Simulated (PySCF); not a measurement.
Gas-phase reaction: InCl₃ + InH ⇌ 2 InCl + HCl

Energies from PySCF (xtb for GFN2), thermal terms from the rigid-rotor harmonic-oscillator model, ideal gas at 1 bar. † marks an energy on the PBE0/def2-TZVP geometry and frequencies; other levels use their own. CCSD(T) freezes the core. All species are closed-shell singlets. In: scalar-relativistic def2 core potential, no spin-orbit coupling. InH: computed as isolated molecules; such fragments, hydroxides, amides, oligomers or adducts are transient or little studied in the gas. CCSD(T) isn't extrapolated to the basis-set limit; its ΔH°(298 K) is -54.4 kJ in def2-SVP and -73.7 kJ in def2-TZVPP. The harmonic model lacks anharmonicity and excited electronic states, which grow with temperature; levels with a mode under 35 cm⁻¹ are left out. Soft modes under 120 cm⁻¹ make the harmonic entropy rough for InCl₃.

ΔH° and ΔS° at 298 K: BLYP/def2-TZVP† -124 kJ, 135 J/K; CCSD(T)/def2-SVP† -54 kJ, 135 J/K; CCSD(T)/def2-TZVPP† -74 kJ, 135 J/K; GFN2-xTB -106 kJ, 126 J/K.

Q: With the heat capacities included, give log10 K (1 bar) at 1000, 1200, 1400, 1600, 1800 K from BLYP/def2-TZVP†, CCSD(T)/def2-SVP†, CCSD(T)/def2-TZVPP†, GFN2-xTB.

A: 
```tsv
T (K)	BLYP/def2-TZVP†	CCSD(T)/def2-SVP†	CCSD(T)/def2-TZVPP†	GFN2-xTB
1000	13.3	9.7	10.7	11.9
1200	12.1	9.1	10.0	10.9
1400	11.3	8.7	9.4	10.2
1600	10.7	8.4	9.0	9.6
1800	10.2	8.2	8.7	9.1
```
